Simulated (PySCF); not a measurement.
Gas-phase reaction: SiBr₂ + 4 F + 2 H → 2 HBr + SiF₄

Computed with PySCF (xtb for GFN2) and rigid-rotor harmonic-oscillator thermochemistry at 1 bar. The comparison is the NASA 1993 polynomial table, which mixes measured and estimated data. † marks an energy on the PBE0/def2-TZVP geometry and frequencies; other levels use their own. MP2 and CCSD(T) freeze the core. 6-31G* has spherical d functions here. Open shells (unrestricted): F (multiplicity 2), H (multiplicity 2); the rest are closed-shell singlets. GFN2 has no spin-polarisation term. Spin-orbit splitting is ignored; it lowers the true energy and changes the entropy of F. B3LYP is the form with VWN-RPA correlation. Br: all electrons, no relativistic terms. MP2 isn't extrapolated to the basis-set limit. CCSD(T) isn't extrapolated to the basis-set limit. The table's entry may be an old estimate for SiBr₂ (not checked at source).

```tsv
level	ΔH°(298 K), kJ
table	-2389.1
B3LYP/6-31G*	[?]
CCSD(T)/def2-SVP†	-2175.3
CCSD(T)/def2-TZVPP†	[?]
GFN2-xTB	[?]
HF/6-31G*	-1718.6
MP2/def2-TZVPP†	-2431.8
PBE/def2-SVP	-2306.9
PBE0/def2-SVP†	-2218.4
PBE0/def2-TZVP	[?]
ωB97M-V/def2-TZVP†	-2341.7
```

Problem. What belongs in the gaps?

Solution. 
- B3LYP/6-31G*, ΔH°(298 K), kJ: -2285.3
- CCSD(T)/def2-TZVPP†, ΔH°(298 K), kJ: -2336.2
- GFN2-xTB, ΔH°(298 K), kJ: -2246.3
- PBE0/def2-TZVP, ΔH°(298 K), kJ: -2287.0
